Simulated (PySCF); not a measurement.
C6H11N2, charge -1, multiplicity 1. Atoms are numbered in the order given.

```xyz
19

C      0.7432    -1.5023    -1.2630
C     -0.0625    -1.1450     0.0000
C      0.7432    -1.5023     1.2630
C     -1.3798    -1.9370     0.0000
N     -0.4377     0.2780     0.0000
C      0.4709     1.1725     0.0000
C      0.3011     2.6764     0.0000
N     -0.7542     3.3394     0.0000
H      0.9518    -2.5833    -1.3072
H      1.7009    -0.9648    -1.2808
H      0.1749    -1.2163    -2.1590
H      0.9518    -2.5833     1.3072
H      1.7009    -0.9648     1.2808
H      0.1749    -1.2163     2.1590
H     -1.9715    -1.6708    -0.8864
H     -1.2007    -3.0243     0.0000
H     -1.9715    -1.6708     0.8864
H      1.5554     0.8829     0.0000
H      1.3796     3.1170     0.0000
```
Charge -1, spin multiplicity 1.

Geometry optimised at B3LYP-D3(BJ)/def2-SVPD. The spin state was assumed, not searched. The isomer is the one that the SMILES or the coordinates give; other isomers of the formula were not compared. The values are those of a single conformer.

Calculation: PySCF with HF/pcSseg-1.

GIAO shieldings, no solvent; atoms listed in one row are averaged. δ = σ(ref) − σ: ¹³C against TMS (σ = 192.6 ppm); ¹⁵N against NH3 (σ = 267.3 ppm); ¹H against TMS (σ = 31.99 ppm), references at their B3LYP-D3(BJ)/def2-TZVP geometries, non-relativistic.

Computed chemical shifts:
```tsv
nucleus	atoms	count	δ (ppm)
¹³C	C6	1	149.2
¹³C	C7	1	87.5
¹³C	C2	1	46.8
¹³C	C4	1	37.2
¹³C	C1, C3	2	31.3
¹⁵N	N8	1	1272.0
¹⁵N	N5	1	314.1
¹H	H19	1	13.65
¹H	H18	1	6.77
¹H	H15, H16, H17	3	1.24
¹H	H9, H10, H11, H12, H13, H14	6	1.00
```
